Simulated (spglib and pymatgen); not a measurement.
Data:

```
CsInF3
1.0
    0.00000     4.69285     4.69285
    4.69285     0.00000     4.69285
    4.69285     4.69285     0.00000
Cs In F
2 2 6
Direct
  0.25000   0.25000   0.25000
  0.75000   0.75000   0.75000
  0.50000   0.50000   0.50000
  0.00000   0.00000   0.00000
  0.22296   0.22296   0.77704
  0.77704   0.77704   0.22296
  0.77704   0.22296   0.22296
  0.22296   0.77704   0.77704
  0.22296   0.77704   0.22296
  0.77704   0.22296   0.77704
```

Determine the space group and list the independent atoms.

Cubic, point group m-3m, Pearson symbol cF40; the primitive cell holds 10 atoms. Sites, in one of the equivalent choices of origin:

Space group Fm-3m (No. 225); a = 9.386 Å, b = 9.386 Å, c = 9.386 Å, α = 90.00°, β = 90.00°, γ = 90.00°

| atom | site | symmetry | x | y | z |
|---|---|---|---|---|---|
| Cs | 8c | -43m | 0.2500 | 0.2500 | 0.2500 |
| In | 4b | m-3m | 0.5000 | 0.5000 | 0.5000 |
| In | 4a | m-3m | 0.0000 | 0.0000 | 0.0000 |
| F | 24e | 4m.m | 0.0000 | 0.0000 | 0.2230 |

Coordinates from mp-1112960 of the Materials Project (computed, not measured). Analysis: spglib and pymatgen, 0.01 Å.
